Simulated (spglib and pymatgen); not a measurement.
Input:

```
Hf(Al2Fe)4
1.0
   -4.28452     4.28452     2.49504
    4.28452    -4.28452     2.49504
    4.28452     4.28452    -2.49504
Hf Al Fe
1 8 4
Direct
  0.00000   0.00000   0.00000
  0.33733   0.00000   0.33733
  0.66267   0.00000   0.66267
  0.00000   0.66267   0.66267
  0.00000   0.33733   0.33733
  0.28296   0.50000   0.78296
  0.71704   0.50000   0.21704
  0.50000   0.71704   0.21704
  0.50000   0.28296   0.78296
  0.00000   0.00000   0.50000
  0.00000   0.50000   0.00000
  0.50000   0.50000   0.50000
  0.50000   0.00000   0.00000
```

Determine the space group and list the independent atoms.

Tetragonal, point group 4/mmm, Pearson symbol tI26; the primitive cell holds 13 atoms. Sites, in one of the equivalent choices of origin:

Space group I4/mmm (No. 139); a = b = 8.569 Å, c = 4.990 Å, α = β = γ = 90.00°

```tsv
atom	site	symmetry	x	y	z
Hf	2a	4/mmm	0.0000	0.0000	0.0000
Al	8i	m2m.	0.0000	0.3373	0.0000
Al	8j	m2m.	0.0000	0.2170	0.5000
Fe	8f	..2/m	0.2500	0.2500	0.2500
```

Structure: Materials Project mp-1104561, relaxed with DFT. (spglib and pymatgen; tolerance 0.01 Å.)
